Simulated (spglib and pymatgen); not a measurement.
**Eu(ZnSi)₂ structure problem**

```
CELL_PARAMETERS angstrom
     -2.12045     2.12045     5.07296
      2.12045    -2.12045     5.07296
      2.12045     2.12045    -5.07296
ATOMIC_POSITIONS crystal
  Eu 0.00000 0.00000 0.00000
  Zn 0.25000 0.75000 0.50000
  Zn 0.75000 0.25000 0.50000
  Si 0.61650 0.61650 0.00000
  Si 0.38350 0.38350 0.00000
```

Compute the reciprocal basis b1, b2, b3 (a_i·b_j = 2π δ_ij).

rows in 1/Å:
```
0.0000  1.4816  0.6193
1.4816  0.0000  0.6193
1.4816  1.4816  0.0000
```

Zone volume 2.719 Å⁻³.

Reduce the Γ-centred 14×14×14 Monkhorst–Pack mesh by symmetry and time reversal: how many points are left?

244 of 2744.

Give a standard band path and its points in this reciprocal basis.

Several could match; the one computed here: the path of Hinuma et al. (seekpath, lattice type tI2): Γ–X, X–P, P–N, N–Γ, Γ–M, M–S, S_0–Γ, X–R, G–M.

```tsv
point	k1	k2	k3
Γ	0.0000	0.0000	0.0000
X	0.0000	0.0000	0.5000
P	0.2500	0.2500	0.2500
N	0.0000	0.5000	0.0000
M	0.5000	0.5000	-0.5000
S	0.2937	0.7063	-0.2937
S_0	-0.2937	0.2937	0.2937
R	-0.0874	0.0874	0.5000
G	0.5000	0.5000	-0.0874
```

Structure: Materials Project mp-22133, relaxed with DFT. By spglib and pymatgen, symprec 0.01 Å.
